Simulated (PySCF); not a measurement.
Gas-phase reaction: 3 SiH + 6 CH2 = 3 H2CSiH2 + C3H3 (propargyl)

Method: PySCF energies plus ideal-gas RRHO corrections (1 bar). † marks an energy on the PBE0/def2-TZVP geometry and frequencies; other levels use their own. MP2 freezes the core. 6-31G* has spherical d functions here. Open shells (unrestricted): SiH (multiplicity 2, electronic degeneracy 4), CH2 (multiplicity 3), C3H3 (propargyl) (multiplicity 2); the rest are closed-shell singlets. Spin-orbit splitting is ignored; it lowers the true energy and changes the entropy of SiH. B3LYP is the form with VWN-RPA correlation. H2CSiH2: computed as isolated molecules; such fragments, hydroxides, amides, oligomers or adducts are transient or little studied in the gas. MP2 isn't extrapolated to the basis-set limit; its ΔH°(298 K) is -2379.2 kJ in def2-SVP and -2516.5 kJ in def2-TZVPP. The harmonic model lacks anharmonicity and excited electronic states, which grow with temperature; levels with a mode under 35 cm⁻¹ are left out. Warning, spin contamination: C3H3 (propargyl) (HF/6-31G*, MP2/def2-SVP†, MP2/def2-TZVPP†).

```json
[
 {"level": "B3LYP/6-31G*", "ΔE electronic, kJ": "-2523", "ΔH°(298 K), kJ": "-2445", "ΔS°(298 K), J/K": "-777", "ΔG°(1000 K), kJ": "-1661"},
 {"level": "HF/6-31G*", "ΔE electronic, kJ": "-1584", "ΔH°(298 K), kJ": "-1499", "ΔS°(298 K), J/K": "-785", "ΔG°(1000 K), kJ": "-703"},
 {"level": "M06-2X/def2-TZVP†", "ΔE electronic, kJ": "-2534", "ΔH°(298 K), kJ": "-2456", "ΔS°(298 K), J/K": "-778", "ΔG°(1000 K), kJ": "-1671"},
 {"level": "MP2/def2-SVP†", "ΔE electronic, kJ": "-2457", "ΔH°(298 K), kJ": "-2379", "ΔS°(298 K), J/K": "-778", "ΔG°(1000 K), kJ": "-1594"},
 {"level": "MP2/def2-TZVPP†", "ΔE electronic, kJ": "-2595", "ΔH°(298 K), kJ": "-2516", "ΔS°(298 K), J/K": "-778", "ΔG°(1000 K), kJ": "-1731"},
 {"level": "PBE/def2-SVP", "ΔE electronic, kJ": "-2642", "ΔH°(298 K), kJ": "-2568", "ΔS°(298 K), J/K": "-774", "ΔG°(1000 K), kJ": "-1789"},
 {"level": "PBE/def2-TZVP†", "ΔE electronic, kJ": "-2635", "ΔH°(298 K), kJ": "-2557", "ΔS°(298 K), J/K": "-778", "ΔG°(1000 K), kJ": "-1772"},
 {"level": "PBE0/def2-TZVP", "ΔE electronic, kJ": "-2536", "ΔH°(298 K), kJ": "-2458", "ΔS°(298 K), J/K": "-778", "ΔG°(1000 K), kJ": "-1672"},
 {"level": "r2SCAN/def2-TZVP†", "ΔE electronic, kJ": "-2507", "ΔH°(298 K), kJ": "-2429", "ΔS°(298 K), J/K": "-778", "ΔG°(1000 K), kJ": "-1644"},
 {"level": "ωB97M-V/def2-TZVP†", "ΔE electronic, kJ": "-2610", "ΔH°(298 K), kJ": "-2531", "ΔS°(298 K), J/K": "-778", "ΔG°(1000 K), kJ": "-1746"}
]
```
ΔH° is lowest at PBE/def2-SVP and highest at HF/6-31G*. No reference value is set beside these.
